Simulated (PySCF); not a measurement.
Gas-phase reaction: TiCl4 + NH2 + H → TiCl4.NH3

Method: PySCF energies plus ideal-gas RRHO corrections (1 bar). † marks an energy on the PBE0/def2-TZVP geometry and frequencies; other levels use their own. MP2 freezes the core. 6-31G* has spherical d functions here. Open shells (unrestricted): NH2 (multiplicity 2), H (multiplicity 2); the rest are closed-shell singlets. B3LYP is the form with VWN-RPA correlation. Adducts (TiCl4.NH3) have no counterpoise correction, and HF, PBE, BLYP, B3LYP and PBE0 lack dispersion. TiCl4.NH3: computed as isolated molecules; such fragments, hydroxides, amides, oligomers or adducts are transient or little studied in the gas. MP2 isn't extrapolated to the basis-set limit.

B3LYP/6-31G* gives ΔH°(298 K) = -505 kJ.

What do PBE/def2-TZVP†, LDA/def2-TZVP†, MP2/def2-SVP† give?

PBE/def2-TZVP†: -491 kJ; LDA/def2-TZVP†: -596 kJ; MP2/def2-SVP†: -508 kJ. For scale, ΔH°(298 K) is -505 kJ at this level, -515 kJ at ωB97M-V/def2-TZVP†, and runs from -677 to -361 kJ over the 19 levels computed († marks an energy on the PBE0/def2-TZVP geometry).
